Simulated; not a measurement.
Bond stretch in Ga₂, triplet.

- CASSCF(6,8)/aug-cc-pVDZ

The active space was taken from AVAS on the full valence shells. The lowest solution found at each distance is kept, so the active orbitals can change their character along the curve. Natural occupation numbers of the active orbitals:

```json
[
 {"R / Å": "2.64", "occupations": "1.96 1.90 1.00 0.98 0.04 0.04 0.04 0.03"},
 {"R / Å": "2.70", "occupations": "1.96 1.90 1.00 0.98 0.04 0.04 0.04 0.03"},
 {"R / Å": "2.80", "occupations": "1.96 1.91 1.00 0.98 0.05 0.04 0.04 0.03"},
 {"R / Å": "2.86", "occupations": "1.95 1.91 0.99 0.98 0.05 0.04 0.04 0.04"},
 {"R / Å": "3.01", "occupations": "1.95 1.91 0.99 0.98 0.05 0.04 0.04 0.04"},
 {"R / Å": "3.09", "occupations": "1.95 1.91 0.98 0.98 0.05 0.05 0.04 0.04"},
 {"R / Å": "3.31", "occupations": "1.95 1.92 0.97 0.97 0.06 0.06 0.04 0.04"},
 {"R / Å": "3.70", "occupations": "1.94 1.92 0.94 0.93 0.09 0.09 0.04 0.04"},
 {"R / Å": "4.09", "occupations": "1.94 1.93 0.88 0.88 0.15 0.15 0.04 0.04"}
]
```

The scan ran from 2.17 to 7.93 Å; beyond the distances shown full CI changes its symmetry label.
